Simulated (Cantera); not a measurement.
## Reactions in the system F-H-K-S

Standard-state values (1 bar) from the NASA 1993 polynomials, evaluated with Cantera. Values are per mole of reaction as written; species without (g) are pure solids or liquids, kept so even where they would boil at 1 bar.

12 KHF2 + S2(g) ⇌ 6 H2(g) + 2 SF6(g) + 12 KF

| T (K) | ΔH° (kJ) | ΔS° (J/K) | ΔG° (kJ) | log10 K | condensed phases |
|---|---|---|---|---|---|
| 498 | 1635.7 | 372.5 | 1450.1 | -152.10 | KHF2(s), KF(s) |
| 648 | 1526.9 | 165.8 | 1419.5 | -114.42 | KHF2(l), KF(s) |
| 798 | 1503.4 | 133.0 | 1397.2 | -91.46 | KHF2(l), KF(s) |
| 948 | 1486.1 | 113.0 | 1378.9 | -75.98 | KHF2(l), KF(s) |
| 1098 | 1475.6 | 102.7 | 1362.9 | -64.83 | KHF2(l), KF(s) |

4 KF + H2(g) ⇌ 2 K + 2 KHF2

```json
[
 {"T (K)": "498", "ΔH° (kJ)": "439.7", "ΔS° (J/K)": "3.6", "ΔG° (kJ)": "437.9", "log10 K": "-45.93", "condensed phases": "KF(s), K(l), KHF2(s)"},
 {"T (K)": "648", "ΔH° (kJ)": "456.6", "ΔS° (J/K)": "35.8", "ΔG° (kJ)": "433.3", "log10 K": "-34.93", "condensed phases": "KF(s), K(l), KHF2(l)"},
 {"T (K)": "798", "ΔH° (kJ)": "458.8", "ΔS° (J/K)": "38.9", "ΔG° (kJ)": "427.7", "log10 K": "-27.99", "condensed phases": "KF(s), K(l), KHF2(l)"},
 {"T (K)": "948", "ΔH° (kJ)": "459.5", "ΔS° (J/K)": "39.8", "ΔG° (kJ)": "421.8", "log10 K": "-23.24", "condensed phases": "KF(s), K(l), KHF2(l)"},
 {"T (K)": "1098", "ΔH° (kJ)": "458.5", "ΔS° (J/K)": "38.9", "ΔG° (kJ)": "415.8", "log10 K": "-19.78", "condensed phases": "KF(s), K(l), KHF2(l)"}
]
```

2 KHF2 ⇌ H2(g) + 2 KF + 2 F(g)

```
T (K)  ΔH° (kJ)  ΔS° (J/K)  ΔG° (kJ)  log10 K  condensed phases
-----  --------  ---------  --------  -------  ----------------
498       862.1      327.0     699.2   -73.34    KHF2(s), KF(s)
648       844.7      293.9     654.3   -52.74    KHF2(l), KF(s)
798       841.1      288.8     610.6   -39.97    KHF2(l), KF(s)
948       838.2      285.5     567.5   -31.27    KHF2(l), KF(s)
1098      836.3      283.6     524.9   -24.97    KHF2(l), KF(s)
```

SF6(g) + 3 H2(g) + 2 K(g) ⇌ 6 HF(g) + K2S

```csv
T (K),ΔH° (kJ),ΔS° (J/K),ΔG° (kJ),log10 K
498,-967.9,158.0,-1046.6,109.77
648,-968.7,156.7,-1070.2,86.27
798,-970.4,154.4,-1093.5,71.58
948,-970.3,154.4,-1116.6,61.52
1098,-961.2,163.2,-1140.4,54.25
```
